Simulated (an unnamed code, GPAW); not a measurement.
# NiPtS2 (model structure): optical spectrum from first principles

Aim: the dielectric function of NiPtS2 (model structure), and the optical constants that follow from it. The cell was made here by substitution or stacking, whether or not such a phase is known. It was built so: 1 of the 2 Pt atoms of the cell replaced by Ni in the P4_2/mmc structure of PtS. The cell is first relaxed with the unnamed code.

Method: DFT, PBE, plane-wave PAW (GPAW data sets), scalar-relativistic, RPA, optical limit, in GPAW 26.7.0.

Report form: the programs' logs are mostly left out.

### Step 1. The starting structure

It takes space group Pmmm (No. 47, orthorhombic). The conventional cell has a = 4.819 Å, b = 4.819 Å, c = 5.993 Å, α = 90.00°, β = 90.00°, γ = 90.00°. Nearest to Pt lie 4 S at 2.84 Å. Ni has 4 S at 2.84 Å nearest. Nearest to S lie 2 Ni at 2.84 Å and 2 Pt at 2.84 Å. 1 of the 2 Pt atoms of the cell replaced by Ni in the P4_2/mmc structure of PtS. Farther neighbours and most contacts between anions are not listed.

### Step 2. Relaxation

The structure was built or cut out here, so it is relaxed before any spectrum is computed.

This step: DFT, PBE, plane-wave PAW, default files, scalar-relativistic, relaxation (unnamed code).

The input, input.yaml:

```yaml
crystal:
  lattice:
    - [4.81855768, 0.0, 0.0]
    - [0.0, 4.81855768, 0.0]
    - [0.0, 0.0, 5.9926473]
  atoms:
    - { symbol: Pt, position: [0.0, 0.5, 0.0] }
    - { symbol: Ni, position: [0.5, 0.0, 0.5], spin: 1.0 }
    - { symbol: S, position: [0.0, 0.0, 0.75] }
    - { symbol: S, position: [0.0, 0.0, 0.25] }
magnetization:
  spin_polarized: true
kpoints:
  mp_grid: { grid: [5, 5, 4] }
scf:
  occupations: { method: fermi_dirac, width: 0.05 }
hamiltonian:
  xc: pbe
output:
  forces: true
  stress: true
  write_density: true
  write_potential: true
  elf: true
  volumetric_format: npy
relax:
  f_tol: 0.02
  max_steps: 50
  cell: {}
```

Started as:

```console
$ dft run input.yaml --threads 1 --pin off --max-ram 4096MiB --backend cpu --events-out ev --progress --plain --runs-dir out
```

Run time: 4.4 min. Hardware: 1 thread of Arm Neoverse V1, shared host; peak memory 0.54 GiB.

The steps of the relaxation:

```csv
step,energy less that of the first step (eV),largest force component (eV/Å),pressure (GPa),volume (Å³)
1,0.0000,0.4619,-13.16,139.14
2,-1.3854,0.3700,-14.19,124.28
3,-2.7014,0.0873,-14.33,111.10
4,-3.8900,0.3538,-12.97,99.07
5,-4.9334,0.5426,-10.35,87.88
6,-5.6423,0.1759,-7.42,80.13
7,-6.0947,0.3006,-4.90,75.66
8,-6.3972,0.0415,-0.58,70.51
9,-6.4044,0.0241,0.14,69.71
10,-6.4046,0.0009,-0.01,69.84
11*,-6.3983,0.0000,-0.02,69.84
```

Relaxation steps marked * repeat the geometry before them on a plane-wave basis chosen anew for their cell, so energy and pressure can jump there.

Forces are held to the 8 operations that the run works with; a distortion that breaks them can't arise in this run.

| cell as run | before | after | change |
| --- | --- | --- | --- |
| a (Å) | 4.819 | 3.317 | -31.2 % |
| b (Å) | 4.819 | 3.543 | -26.5 % |
| c (Å) | 5.993 | 5.943 | -0.8 % |
| volume (Å³/atom) | 34.79 | 17.46 | -49.8 % |

The atoms that moved most (Å, as changes of fractional coordinates times the final cell):

```csv
atom,dx,dy,dz,length
S3,0.000,0.000,-0.046,0.046
S4,0.000,0.000,0.046,0.046
```

Final coordinates:

```xyz
4
Lattice="3.3173 0.0000 0.0000 0.0000 3.5426 0.0000 0.0000 0.0000 5.9430" Properties=species:S:1:pos:R:3 pbc="T T T"
Pt    0.0000    1.7713    0.0000
Ni    1.6586    0.0000    2.9715
S     0.0000    0.0000    4.4111
S     0.0000    0.0000    1.5319
```

The relaxation ends with a pressure of -0.02 GPa. The starting moments have collapsed: the run ends non-magnetic.

### Step 3. Ground state

The self-consistent density comes first; it also tells whether there is a gap, which decides the occupations and the need for a Drude term.

This step: DFT, PBE, plane-wave PAW (GPAW data sets), scalar-relativistic, ground state (GPAW 26.7.0).

The input, gs.py:

```python
from ase import Atoms
from ase.dft.bandgap import bandgap
from gpaw import GPAW, PW, FermiDirac

atoms = Atoms(['Pt', 'Ni', 'S', 'S'],
              cell=[[3.317250690500, 0.000000000000, 0.000000000000],
                    [0.000000000000, 3.542571617400, 0.000000000000],
                    [0.000000000000, 0.000000000000, 5.942991726600]],
              scaled_positions=[[0.000000000000, 0.500000000000, 0.000000000000],
                                [0.500000000000, 0.000000000000, 0.500000000000],
                                [0.000000000000, 0.000000000000, 0.742233338900],
                                [1.000000000000, 0.000000000000, 0.257766661100]],
              pbc=[True, True, True])
atoms.set_initial_magnetic_moments([0.0, 1.0, 0.0, 0.0])
atoms.calc = GPAW(mode=PW(400), xc='PBE', kpts={'size': (7, 6, 4), 'gamma': True},
                  occupations=FermiDirac(0.05), maxiter=150, txt='gs.txt')
print('energy (eV)', atoms.get_potential_energy())
print('Fermi level (eV)', atoms.calc.get_fermi_level())
print('valence electrons', atoms.calc.get_number_of_electrons())
print('gap (eV)', bandgap(atoms.calc, output=None)[0])
print('direct gap (eV)', bandgap(atoms.calc, direct=True, output=None)[0])
print('moments', atoms.get_magnetic_moments().round(3).tolist())
atoms.calc.write('gs.gpw')
```

Started as:

```console
$ OMP_NUM_THREADS=1 python gs.py
```

Read-outs, printed or worked out from the files:

- energy: -23.28 eV
- Fermi energy: 6.739 eV
- electrons: 44

There are states at the Fermi level within the smearing, so the occupations stay smeared and the carriers get a Drude term.

### Step 4. Bands for the response

The response needs many more empty bands than the density does.

This step: DFT, PBE, plane-wave PAW (GPAW data sets), scalar-relativistic, bands at fixed density (GPAW 26.7.0).

The input, nscf.py:

```python
from ase.dft.bandgap import bandgap
from gpaw import GPAW, FermiDirac

calc = GPAW('gs.gpw').fixed_density(kpts={'size': (10, 10, 6), 'gamma': True}, nbands=62, convergence={'bands': 56},
                                    occupations=FermiDirac(0.05), txt='nscf.txt')
print('gap (eV)', bandgap(calc, output=None)[0])
print('direct gap (eV)', bandgap(calc, direct=True, output=None)[0])
print('top band over the Fermi level (eV)', min(calc.get_eigenvalues(kpt=k)[55] for k in range(len(calc.get_ibz_k_points()))) - calc.get_fermi_level())
calc.write('full.gpw', mode='all')
```

Started as:

```console
$ OMP_NUM_THREADS=1 python nscf.py
```

### Step 5. Dielectric function, RPA

Transitions between filled and empty bands, summed over the zone, give the optical response, so mesh, band count and broadening shape it.

The induced potential is part of this response.

This step: DFT, PBE, plane-wave PAW (GPAW data sets), scalar-relativistic, RPA, optical limit (GPAW 26.7.0).

The input, df.py:

```python
from gpaw.response.df import DielectricFunction

df = DielectricFunction('full.gpw', frequencies={'type': 'nonlinear', 'domega0': 0.03, 'omega2': 8},
                        ecut=50,
                        eta=0.1,
                        nbands=56,
                        rate=0.1,
                        txt='df.txt')
for direction in ['x', 'y', 'z']:
    df.get_dielectric_function(xc='RPA', direction=direction, filename=f'df_{direction}.csv')
```

Started as:

```console
$ OMP_NUM_THREADS=1 python df.py
```

The Im ε has structure finer than the step of the table below, so its rows give means over 0.5 eV, whole bins alone (the curve runs from 0.305 to 19.9 eV). Peaks (eV: height): E ∥ x 1.38: 14.5, 2.10: 15.7; E ∥ y 1.73: 11.9, 2.28: 12.3, 5.42: 8.24; E ∥ z 1.84: 22.7, 4.84: 9.63.

Sum at mesh points, not converged in k. The Im ε by photon energy; means over each step:

| photon energy (eV) | E ∥ x | E ∥ y | E ∥ z |
| --- | --- | --- | --- |
| 1.0 | 4.83 | 3.65 | 14.1 |
| 1.5 | 11.8 | 9.82 | 20.1 |
| 2.0 | 13.9 | 10.7 | 21.2 |
| 2.5 | 12.1 | 11.4 | 16.1 |
| 3.0 | 8.86 | 10.6 | 13.1 |
| 3.5 | 6.13 | 8.25 | 9.22 |
| 4.0 | 4.95 | 6.08 | 6.18 |
| 4.5 | 4.43 | 4.87 | 7.61 |
| 5.0 | 3.58 | 5.60 | 9.22 |
| 5.5 | 4.26 | 7.50 | 8.19 |
| 6.0 | 4.10 | 7.11 | 6.60 |
| 6.5 | 3.97 | 6.35 | 5.56 |
| 7.0 | 2.91 | 5.32 | 5.10 |
| 7.5 | 2.31 | 4.54 | 4.10 |
| 8.0 | 2.24 | 4.30 | 3.88 |
| 8.5 | 3.01 | 4.16 | 3.49 |
| 9.0 | 3.37 | 3.72 | 3.43 |
| 9.5 | 3.28 | 3.14 | 2.83 |
| 10.0 | 2.77 | 2.88 | 2.75 |
| 10.5 | 2.65 | 2.68 | 3.12 |
| 11.0 | 2.57 | 2.62 | 3.01 |
| 11.5 | 2.64 | 2.47 | 2.62 |
| 12.0 | 2.67 | 2.23 | 2.28 |
| 12.5 | 2.19 | 2.29 | 2.17 |
| 13.0 | 1.96 | 2.00 | 1.88 |
| 13.5 | 1.63 | 1.76 | 1.77 |
| 14.0 | 1.77 | 1.52 | 1.47 |
| 14.5 | 1.31 | 1.45 | 1.25 |
| 15.0 | 1.10 | 1.16 | 1.13 |
| 15.5 | 0.926 | 0.933 | 0.836 |
| 16.0 | 0.929 | 0.885 | 0.853 |
| 16.5 | 0.990 | 0.824 | 0.831 |
| 17.0 | 1.11 | 0.887 | 0.779 |
| 17.5 | 1.22 | 0.921 | 0.769 |
| 18.0 | 1.05 | 0.914 | 0.739 |
| 18.5 | 0.990 | 0.859 | 0.667 |
| 19.0 | 0.989 | 0.835 | 0.620 |
| 19.5 | 1.02 | 0.695 | 0.577 |

Values under 1 per cm are given as 1; sum at mesh points, not converged in k. Absorption coefficient against photon energy:

| photon energy (eV) | E ∥ x (1/cm) | E ∥ y (1/cm) | E ∥ z (1/cm) |
| --- | --- | --- | --- |
| 0.492 | 18868 | 21250 | 19750 |
| 1.010 | 49160 | 35579 | 1.4e5 |
| 1.486 | 2.5e5 | 1.8e5 | 3.1e5 |
| 1.985 | 3.7e5 | 2.9e5 | 5.3e5 |
| 2.508 | 5.6e5 | 4.5e5 | 6.5e5 |
| 3.018 | 6.3e5 | 6.1e5 | 7.6e5 |
| 3.510 | 6.1e5 | 6.2e5 | 8.3e5 |
| 3.980 | 5.5e5 | 6.0e5 | 6.3e5 |
| 4.516 | 6.0e5 | 5.0e5 | 6.8e5 |
| 4.981 | 5.3e5 | 6.4e5 | 1.0e6 |
| 5.515 | 6.8e5 | 9.7e5 | 1.2e6 |
| 6.021 | 7.3e5 | 1.0e6 | 1.2e6 |
| 6.494 | 8.4e5 | 1.2e6 | 1.2e6 |
| 6.985 | 8.4e5 | 1.2e6 | 1.3e6 |
| 7.496 | 6.7e5 | 1.1e6 | 1.2e6 |
| 8.026 | 6.0e5 | 1.2e6 | 1.2e6 |
| 8.516 | 8.0e5 | 1.3e6 | 1.3e6 |
| 9.023 | 1.0e6 | 1.3e6 | 1.4e6 |
| 9.483 | 1.2e6 | 1.4e6 | 1.3e6 |
| 10.026 | 1.0e6 | 1.3e6 | 1.2e6 |
| 10.519 | 1.2e6 | 1.3e6 | 1.4e6 |
| 11.029 | 1.1e6 | 1.4e6 | 1.5e6 |
| 11.479 | 1.3e6 | 1.4e6 | 1.6e6 |
| 12.023 | 1.4e6 | 1.4e6 | 1.5e6 |
| 12.504 | 1.4e6 | 1.5e6 | 1.6e6 |
| 13.000 | 1.4e6 | 1.5e6 | 1.7e6 |
| 13.512 | 1.3e6 | 1.5e6 | 1.6e6 |
| 14.040 | 1.5e6 | 1.5e6 | 1.6e6 |
| 14.493 | 1.3e6 | 1.5e6 | 1.6e6 |
| 14.960 | 1.2e6 | 1.5e6 | 1.5e6 |
| 15.536 | 1.0e6 | 1.3e6 | 1.4e6 |
| 16.031 | 9.5e5 | 1.2e6 | 1.3e6 |
| 16.541 | 9.5e5 | 1.1e6 | 1.3e6 |
| 16.959 | 1.1e6 | 1.1e6 | 1.3e6 |
| 17.496 | 1.2e6 | 1.1e6 | 1.2e6 |
| 18.049 | 1.2e6 | 1.2e6 | 1.2e6 |
| 18.504 | 1.2e6 | 1.2e6 | 1.2e6 |
| 18.969 | 1.2e6 | 1.2e6 | 1.2e6 |
| 19.447 | 1.2e6 | 1.2e6 | 1.1e6 |

Sum at mesh points, not converged in k. The loss function −Im 1/ε at q → 0 by energy loss; read off at these points:

```csv
energy loss (eV),E ∥ x,E ∥ y,E ∥ z
0.50,0.0143,0.0224,0.00681
1.00,0.0135,0.0106,0.0174
1.50,0.0481,0.0303,0.0293
2.00,0.0464,0.0507,0.0414
2.50,0.0786,0.0685,0.0651
3.00,0.112,0.0842,0.0747
3.50,0.168,0.111,0.106
4.00,0.186,0.163,0.163
4.50,0.241,0.155,0.0974
5.00,0.243,0.120,0.108
5.50,0.200,0.114,0.127
6.00,0.214,0.125,0.147
6.50,0.251,0.158,0.181
7.00,0.349,0.183,0.180
7.44,0.391,0.226,0.237
7.50,0.385,0.229,0.240
8.00,0.298,0.227,0.252
8.50,0.238,0.235,0.268
9.00,0.259,0.273,0.268
9.50,0.298,0.303,0.326
10.00,0.375,0.349,0.372
10.50,0.365,0.379,0.323
11.00,0.363,0.377,0.323
11.50,0.383,0.408,0.332
12.00,0.362,0.444,0.394
12.50,0.464,0.436,0.393
13.00,0.487,0.461,0.410
13.50,0.631,0.508,0.446
14.00,0.524,0.590,0.530
14.50,0.731,0.581,0.562
15.00,0.912,0.701,0.645
15.50,1.10,0.923,0.803
16.00,0.978,1.09,1.02
16.50,0.871,1.23,1.09
17.00,0.790,1.10,1.13
17.50,0.736,1.07,1.19
18.00,0.915,1.08,1.29
18.50,0.930,1.13,1.43
19.00,0.920,1.18,1.57
19.33,0.975,1.30,1.64
19.50,0.895,1.46,1.68
```

The reflectivity at normal incidence has structure finer than the step of the table below, so its rows give means over 0.5 eV, whole bins alone (the curve runs from 0.305 to 19.9 eV). Peaks (eV: height): E ∥ x 1.35: 44.1, 2.13: 44.8, 6.76: 26.1, 9.48: 22.7, 12.34: 26.1, 14.22: 27.1; E ∥ y 1.56: 40.7, 2.24: 39.9, 5.47: 33.8, 6.44: 37.1, 8.70: 32.1, 9.28: 32.8, 15.05: 31.1; E ∥ z 1.84: 51.0, 5.37: 42.7, 9.15: 34.4, 11.63: 33.8, 13.00: 36.2, 13.69: 37.7, 15.34: 39.3.

Sum at mesh points, not converged in k. Table of reflectivity at normal incidence by photon energy; means over each step:

```csv
photon energy (eV),E ∥ x (%),E ∥ y (%),E ∥ z (%)
1.0,38.0,36.2,48.5
1.5,40.7,40.1,49.4
2.0,42.5,38.0,50.3
2.5,41.9,38.5,47.9
3.0,39.1,38.3,45.4
3.5,33.7,34.7,43.5
4.0,26.6,29.3,30.8
4.5,25.8,23.6,31.3
5.0,19.7,25.6,38.1
5.5,22.5,32.2,40.9
6.0,22.6,32.3,39.5
6.5,24.7,35.0,36.6
7.0,22.0,32.5,38.2
7.5,14.8,30.3,34.5
8.0,12.2,29.1,32.8
8.5,16.1,29.9,31.6
9.0,19.3,30.0,31.2
9.5,21.4,30.7,30.1
10.0,19.4,26.7,24.7
10.5,19.4,26.5,26.5
11.0,17.3,25.7,30.6
11.5,20.6,25.9,32.9
12.0,21.6,26.3,31.1
12.5,24.3,25.8,31.9
13.0,22.5,29.0,33.9
13.5,20.7,28.9,33.5
14.0,21.4,28.0,34.7
14.5,23.7,28.5,35.9
15.0,20.0,30.7,35.1
15.5,15.6,28.0,36.8
16.0,10.9,21.9,27.8
16.5,9.19,19.3,26.7
17.0,9.73,15.3,26.0
17.5,12.1,15.1,22.9
18.0,13.0,16.7,23.1
18.5,11.6,16.1,23.8
19.0,11.2,16.9,22.3
19.5,11.7,19.1,22.6
```

The Im ε, E ∥ x has structure finer than the step of the table below, so its rows give means over 0.5 eV, whole bins alone (the curve runs from 0.305 to 19.9 eV). Peaks (eV: height): without local fields 1.38: 15.0, 2.10: 16.2, 9.35: 4.56; with local fields 1.38: 14.5, 2.10: 15.7.

Sum at mesh points, not converged in k. Table of Im ε, E ∥ x by photon energy; means over each step:

| photon energy (eV) | without local fields | with local fields |
| --- | --- | --- |
| 1.0 | 4.93 | 4.83 |
| 1.5 | 12.1 | 11.8 |
| 2.0 | 14.3 | 13.9 |
| 2.5 | 12.3 | 12.1 |
| 3.0 | 9.05 | 8.86 |
| 3.5 | 6.48 | 6.13 |
| 4.0 | 5.19 | 4.95 |
| 4.5 | 4.55 | 4.43 |
| 5.0 | 3.66 | 3.58 |
| 5.5 | 4.26 | 4.26 |
| 6.0 | 4.06 | 4.10 |
| 6.5 | 4.03 | 3.97 |
| 7.0 | 3.06 | 2.91 |
| 7.5 | 2.65 | 2.31 |
| 8.0 | 2.77 | 2.24 |
| 8.5 | 3.78 | 3.01 |
| 9.0 | 4.31 | 3.37 |
| 9.5 | 4.23 | 3.28 |
| 10.0 | 3.65 | 2.77 |
| 10.5 | 3.67 | 2.65 |
| 11.0 | 3.60 | 2.57 |
| 11.5 | 3.55 | 2.64 |
| 12.0 | 3.59 | 2.67 |
| 12.5 | 2.85 | 2.19 |
| 13.0 | 2.71 | 1.96 |
| 13.5 | 2.38 | 1.63 |
| 14.0 | 2.53 | 1.77 |
| 14.5 | 1.87 | 1.31 |
| 15.0 | 1.72 | 1.10 |
| 15.5 | 1.53 | 0.926 |
| 16.0 | 1.40 | 0.929 |
| 16.5 | 1.42 | 0.990 |
| 17.0 | 1.40 | 1.11 |
| 17.5 | 1.09 | 1.22 |
| 18.0 | 0.905 | 1.05 |
| 18.5 | 0.865 | 0.990 |
| 19.0 | 0.814 | 0.989 |
| 19.5 | 0.709 | 1.02 |

Optical constants at common wavelengths, from n + ik = √ε:

```csv
wavelength (nm),n x,k x,R (%) x,1/α x,n y,k y,R (%) y,1/α y
800,3.57,1.494,38.2,43 nm,4.04,1.353,40.7,47 nm
633,3.70,1.797,41.6,28 nm,3.43,1.436,36.7,35 nm
532,2.99,2.239,42.9,19 nm,3.35,1.809,39.6,23 nm
405,2.06,2.041,39.1,16 nm,2.61,1.972,38.3,16 nm
365,1.80,1.879,36.7,15 nm,2.33,1.758,34.3,17 nm
308,1.82,1.392,26.4,18 nm,1.96,1.424,27.3,17 nm
248,1.63,1.042,18.5,19 nm,2.32,1.255,26.3,16 nm
```

A polished face would reflect 44 % of daylight and look light grey (CIE x = 0.316, y = 0.336 under D65).

### Step 6. What came out

**Reading.** At this level (PBE, RPA) NiPtS2 is a metal. The mesh is too coarse to trust the carriers' weight, the reflectivity or the colour to better than tens of per cent. The cell shrank by 49.8 % in volume. A polished face would reflect 44 % of daylight and look light grey (CIE x = 0.316, y = 0.336 under D65). The carriers' damping of 0.1 eV is typed, not computed; it shapes the response at the lowest energies. Spin-orbit coupling is left out although heavy atoms are present. The magnetic state comes from one start and need not be the lowest. In this version of GPAW the matrix elements of the optical limit are incomplete, which can lower ε − 1 by up to a tenth where first-row anions or d states rule, and shift it by more in d metals. GPAW's carrier term has the form −ωp²/(ω + i·rate)², which damps like twice the rate and fails at low energy, so the curves leave the lowest energies out. The sum runs over mesh points 0.19 Å⁻¹ apart with no interpolation, so peaks are partly noise of the mesh, and the Drude plasma energy, a sum over the Fermi surface, isn't converged.

[Machine, clock and banner lines and Python warnings are left out of the logs.]

[Logs are printed without paths, hosts, clocks, repeated set-up lines and the standing remarks that a program may print on its own settings, such as how far it seeks lower states.]

[Hosts, paths, dates, database ids (printed as entryN), source tags and the programs' standing remarks are cut or masked in the printed files.]
